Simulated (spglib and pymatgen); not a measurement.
Simulated powder pattern, Cu Kα, λ = 1.54184 Å (kinematic, ideal powder, no thermal factors, no anomalous dispersion; the 14 strongest lines at most, above 1 %, up to 2θ = 90°):

```tsv
2θ (°)	I/Imax (%)
20.90	6.4
24.18	2.4
34.46	52
40.65	100
42.55	21
54.33	1.6
55.86	1.2
61.74	19
65.94	30
72.66	22
76.57	1.6
82.96	8.3
86.75	11
88.01	6.6
```

**Question.** Which structure gives this pattern?
A) YAlFe, Imma (No. 74), a = 5.3454 Å, b = 5.5053 Å, c = 7.4447 Å, α = β = γ = 90.00°
B) Ce2YSi2, P4/mbm (No. 127), a = b = 7.5534 Å, c = 4.3064 Å, α = β = γ = 90.00°
C) CeYFe4, F-43m (No. 216), a = b = c = 7.3608 Å, α = β = γ = 90.00°
D) Ce3YRh4, Pmm2 (No. 25), a = 3.8163 Å, b = 4.1675 Å, c = 10.9713 Å, α = β = γ = 90.00°

**Answer.** C, CeYFe4, F-43m (No. 216), a = b = c = 7.3608 Å, α = β = γ = 90.00°

Other candidates: Ce2YSi2, DFT-relaxed, Materials Project mp-1207182; Ce3YRh4, DFT-relaxed, Materials Project mp-1226855; YAlFe, DFT-relaxed, Materials Project mp-1215937.

Structure: Materials Project mp-1226473, relaxed with DFT. Worked out with spglib and pymatgen to 0.01 Å.
